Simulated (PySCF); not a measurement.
Gas-phase reaction: 3 BH₂ + 3 N → borazine

Computed with PySCF (xtb for GFN2) and rigid-rotor harmonic-oscillator thermochemistry at 1 bar. † marks an energy on the PBE0/def2-TZVP geometry and frequencies; other levels use their own. Open shells (unrestricted): BH₂ (multiplicity 2), N (multiplicity 4); the rest are closed-shell singlets. GFN2 has no spin-polarisation term.

| level | ΔH°(298 K), kJ |
|---|---|
| BLYP/def2-TZVP† | ? |
| GFN2-xTB | -3889 |
| HF/def2-TZVP† | -1890 |
| PBE/def2-SVP | ? |
| PBE0/def2-SVP† | -2954 |
| PBE0/def2-TZVP | -2895 |
| r2SCAN/def2-TZVP† | ? |
| LDA/def2-TZVP† | ? |
| ωB97M-V/def2-TZVP† | -2927 |

Problem. Fill in the missing entries.

Solution. 
- BLYP/def2-TZVP†, ΔH°(298 K), kJ: -2866
- PBE/def2-SVP, ΔH°(298 K), kJ: -3061
- r2SCAN/def2-TZVP†, ΔH°(298 K), kJ: -2837
- LDA/def2-TZVP†, ΔH°(298 K), kJ: -3427
